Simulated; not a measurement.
Habitual settings against a tight run: CaLa2VO6 (P1, 10 atoms in the cell)

Self-consistent single point.

```xyz
10
Lattice="2.9474 1.7017 4.5622 -2.9474 1.7017 4.5622 0.0000 -3.4033 4.5622" Properties=species:S:1:pos:R:3 pbc="T T T"
Ca     0.0005     0.0320     6.8304
La    -0.0205     0.0107    10.4317
La    -0.0045    -0.0182     3.2912
V     -0.0350    -0.0162    -0.0307
O      1.3395     1.4454     5.7057
O     -1.3289    -1.4486     8.0300
O     -1.9117     0.4458     5.6781
O      1.9491    -0.4384     7.9705
O      0.6106    -1.9134     5.6850
O     -0.5990     1.9011     7.9975
```
Moments meant for the start (each program seeds them in its own way; μB, in the order of the atoms Ca La La V O O O O O O): 0.0 0.0 0.0 2.0 0.0 0.0 0.0 0.0 0.0 0.0.

Computed with PBEsol, default PAW files made with PBE (plane waves).

Base settings: basis.ecutwfc = 30.9 Ry; kpoints.mp_grid.grid = 3 3 3; hamiltonian.xc = pbesol; hamiltonian.pseudopotentials = {kind: paw} (the program's default PAW files); magnetization.spin_polarized = true; scf.occupations.method = gaussian; scf.occupations.width = 0.0037 Ry.

Tight run (finer mesh or higher cutoff; not a proven limit): basis.ecutwfc: 30.9 Ry → 43.4 Ry; kpoints.mp_grid.grid: 3 3 3 → 5 5 5; scf.convergence.dr2_threshold: default (1e-07 eV) → 1e-09 eV. It gave Fermi level (on the code's own zero) 11.56 eV; pressure -7.25 GPa; largest force (vector length) 0.943 eV/Å; size of the cell's spin moment 1.00 μB.

Quick runs, as changes from the base:
- A: the base itself
- B: basis.ecutwfc: 30.9 Ry → 21.7 Ry; kpoints.mp_grid.grid: 3 3 3 → 4 4 4; hamiltonian.xc: pbesol → lda; scf.occupations.method: gaussian → methfessel_paxton; scf.occupations.width: 0.0037 Ry → 0.01 Ry [LDA (PW92)]
- C: basis.ecutwfc: 30.9 Ry → 18.4 Ry; hamiltonian.xc: pbesol → lda; scf.occupations.method: gaussian → methfessel_paxton; scf.occupations.width: 0.0037 Ry → 0.0367 Ry; kpoints.mp_grid.shift: default → 0.5 0.5 0.5 [LDA (PW92)]
- D: kpoints.mp_grid.grid: 3 3 3 → 4 4 4; scf.occupations.width: 0.0037 Ry → 0.02 Ry

Energies are extrapolated to zero smearing width, which holds to low order in the width alone.

Dashes: energy of B, C, another energy zero.

† marks runs with another functional, U, potentials or spin treatment: their distance from the tight run is not a convergence error alone.

The count of work is k-points × plane waves × bands × iterations; it is no time. Core times come from one kind of shared machine and are given to one figure; runs under 30 s give none.

Pressures in the table are the program's without its Pulay estimate, at a fixed set of plane waves; the tight run's value above holds the estimate.

The starting cell comes from a database of computed structures (which also holds hypothetical and non-ambient phases and stackings), without a prior relaxation at this level. Its atoms were displaced at random from the sites of space group no. 148. With one magnetic atom in the cell only a parallel order is possible. In the base run, with a pressure of about -7 GPa the cell is away from its equilibrium volume at this level.

| run | energy less tight (meV/atom) | pressure less tight (GPa) | largest miss in a force vector (eV/Å) | count of work / tight | core time / tight (rough) |
|---|---|---|---|---|---|
| A | 3.8 | -0.52 | 0.005 | 0.11 | 0.1 |
| B† | – | -31.51 | 0.354 | 0.20 | 0.2 |
| C† | – | -76.83 | 0.722 | 0.063 | 0.10 |
| D | 3.6 | -0.35 | 0.080 | 0.26 | 0.2 |

Among the runs at the tight run's level, the energy misses run from 3.6 to 3.8 meV/atom.

Left out of this page: 2 runs of the series outside the window shown, repeating another row's setting, or not comparable.

Keys are those of the program.
